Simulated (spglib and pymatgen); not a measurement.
Simulated powder pattern, Cu Kα1, λ = 1.54056 Å (kinematic, ideal powder, no thermal factors, no anomalous dispersion; the 14 strongest lines at most, above 1 %, up to 2θ = 90°):

```tsv
2θ (°)	I/Imax (%)
24.27	48
36.19	53
37.15	100
37.72	16
45.68	40
52.39	13
53.27	16
59.62	24
60.68	15
66.59	13
67.73	18
72.74	13
78.79	21
79.14	6.7
```

### Question
Pick the candidate that matches the pattern.
A) Gd(SiNi)2, I4/mmm (No. 139), a = b = 3.9690 Å, c = 9.5306 Å, α = β = γ = 90.00°
B) GdCoSi3, I4mm (No. 107), a = b = 4.0717 Å, c = 9.6364 Å, α = β = γ = 90.00°
C) Nd(SiNi)2, I4/mmm (No. 139), a = b = 4.0421 Å, c = 9.5590 Å, α = β = γ = 90.00°
D) Lu(SiNi)2, I4/mmm (No. 139), a = b = 3.8870 Å, c = 9.4303 Å, α = β = γ = 90.00°

### Answer
A, Gd(SiNi)2, I4/mmm (No. 139), a = b = 3.9690 Å, c = 9.5306 Å, α = β = γ = 90.00°

Other candidates: Lu(SiNi)2, DFT-relaxed, Materials Project mp-12100; GdCoSi3, DFT-relaxed, Materials Project mp-1069379; Nd(SiNi)2, DFT-relaxed, Materials Project mp-4007.

Coordinates from mp-20956 of the Materials Project (computed, not measured). (spglib and pymatgen; tolerance 0.01 Å.)
